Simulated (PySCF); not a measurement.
Gas-phase reaction: 2 CH3C(CH3)2CH3 → C4H10 (isobutane) + 2 C3H7 (n-propyl)

Computed with PySCF (xtb for GFN2) and rigid-rotor harmonic-oscillator thermochemistry at 1 bar. 'Table' is the NASA 1993 thermochemical table (part measured, part estimated). † marks an energy on the PBE0/def2-TZVP geometry and frequencies; other levels use their own. MP2 freezes the core. Open shells (unrestricted): C3H7 (n-propyl) (multiplicity 2); the rest are closed-shell singlets. GFN2 has no spin-polarisation term. No R ln 2 is added for the mirror-image form of C3H7 (n-propyl). MP2 isn't extrapolated to the basis-set limit; its ΔH°(298 K) is 426.6 kJ in def2-SVP and 428.7 kJ in def2-TZVPP. The harmonic model lacks anharmonicity and excited electronic states, which grow with temperature; levels with a mode under 35 cm⁻¹ are left out. Internal rotation in CH3C(CH3)2CH3, C4H10 (isobutane), C3H7 (n-propyl) is treated as a harmonic vibration of one conformer, which makes the entropy rough. The table's entry may be an old estimate for CH3C(CH3)2CH3, C3H7 (n-propyl) (not checked at source). Warning, point group unlike the PBE0 one: C3H7 (n-propyl) (GFN2-xTB).

log10 K (1 bar standard state):

| T (K) | table | GFN2-xTB | M06-2X/def2-TZVP† | MP2/def2-SVP† | PBE/def2-SVP | r2SCAN/def2-TZVP† |
|---|---|---|---|---|---|---|
| 500 | -28.0 | -39.4 | -28.0 | -31.0 | -25.9 | -23.3 |
| 1200 | -4.2 | -8.2 | -3.8 | -5.1 | -3.0 | -1.9 |
| 1400 | -1.9 | -5.1 | -1.4 | -2.5 | -0.7 | 0.3 |
| 2000 | 1.9 | 0.6 | 2.9 | 2.2 | 3.4 | 4.1 |
| 2500 | 3.4 | 3.1 | 4.9 | 4.3 | 5.3 | 5.8 |
Ten kJ in ΔG° is worth 1.04 decades in K at 500 K and 0.21 at 2500 K.
